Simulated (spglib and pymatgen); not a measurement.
```cif
data_C2B4Er2Rh4
_chemical_formula_sum 'Er2 B4 Rh4 C2'
_space_group_name_H-M_alt 'I4/mmm'
_space_group_IT_number 139
_space_group_name_Hall '-I 4 2'
_cell_length_a 3.78825
_cell_length_b 3.78825
_cell_length_c 10.34190
_cell_angle_alpha 90.000
_cell_angle_beta 90.000
_cell_angle_gamma 90.000
loop_
_atom_site_label
_atom_site_type_symbol
_atom_site_symmetry_multiplicity
_atom_site_Wyckoff_symbol
_atom_site_fract_x
_atom_site_fract_y
_atom_site_fract_z
_atom_site_occupancy
Er1 Er 2 a 0.00000 0.00000 0.00000 1
B1 B 4 e 0.00000 0.00000 0.35562 1
Rh1 Rh 4 d 0.00000 0.50000 0.25000 1
C1 C 2 b 0.00000 0.00000 0.50000 1
```

**Question.** What layers does a cut along (100) meet, and what is the surface unit cell?

**Answer.** Surface mesh 3.788 Å × 10.342 Å, angle 90.0°, area 39.18 Å². The stacking repeats (up to a lateral shift) every 1.894 Å. Layers (atoms within 0.1 Å grouped), per mesh:

```json
[
 {"layer": "1", "height (Å)": "0.00", "atoms": "B2 C Er Rh2", "gap to next (Å)": "1.89"}
]
```

The structure is the DFT-relaxed one (GGA, GGA+U or r2SCAN) of Materials Project entry mp-6982. By spglib and pymatgen, symprec 0.01 Å.
